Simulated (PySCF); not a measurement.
The bridging unit E of a benzo-fused heterole is swapped. All species are isolated molecules in the gas phase. Strings in code marks are SMILES.

The LUMO from two functionals at the same geometries (PBE0-D3(BJ)/def2-SVP), both in PySCF: PBE-D3(BJ)/def2-TZVP and ωB97X-D3(BJ)/def2-TZVP. 

```tsv
species	PBE-D3(BJ)/def2-TZVP (eV)	ωB97X-D3(BJ)/def2-TZVP (eV)
E = [BH] (`C1=Cc2ccccc2B1`)	-3.52	-0.63
E = [AlH] (`[CH]1=Cc2cccc[c]2[AlH]1`)	-2.85	-0.16
E = [GaH] (`[CH]1=Cc2cccc[c]2[GaH]1`)	-2.93	-0.23
E = S(=O)(=O) (`O=S1(=O)C=Cc2ccccc21`)	-3.03	-0.24
E = B(C) (`CB1C=Cc2ccccc21`)	-3.18	-0.30
```

Over these rows, drawn at random from the members with no instability flagged (it was tested for open shells, ions and some series alone), PBE minus ωB97X-D3(BJ): mean -2.79 eV, from -2.89 eV to -2.69 eV.
